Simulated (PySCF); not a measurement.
Gas-phase reaction: I₂ + 2 C₂H₃ (vinyl) ⇌ 2 CH₃I + 2 C

Computed with PySCF (xtb for GFN2) and rigid-rotor harmonic-oscillator thermochemistry at 1 bar. † marks an energy on the PBE0/def2-TZVP geometry and frequencies; other levels use their own. Open shells (unrestricted): C₂H₃ (vinyl) (multiplicity 2), C (multiplicity 3, electronic degeneracy 9); the rest are closed-shell singlets. GFN2 has no spin-polarisation term. Spin-orbit splitting is ignored; it lowers the true energy and changes the entropy of C. B3LYP is the form with VWN-RPA correlation. I: scalar-relativistic def2 core potential, no spin-orbit coupling. The harmonic model lacks anharmonicity and excited electronic states, which grow with temperature; levels with a mode under 35 cm⁻¹ are left out.

```csv
level,"ΔE electronic, kJ","ΔH°(298 K), kJ","ΔS°(298 K), J/K","ΔG°(2000 K), kJ"
B3LYP/def2-TZVP†,823,824,96,623
GFN2-xTB,1166,1172,95,978
M06-2X/def2-TZVP†,808,810,96,609
PBE/def2-TZVP†,886,888,96,687
PBE0/def2-SVP†,853,854,96,653
PBE0/def2-TZVP,840,841,96,640
r2SCAN/def2-TZVP†,842,843,96,642
LDA/def2-TZVP†,978,980,96,778
ωB97M-V/def2-TZVP†,799,800,96,599
```
ΔH° is lowest at ωB97M-V/def2-TZVP† and highest at GFN2-xTB. No reference value is set beside these.
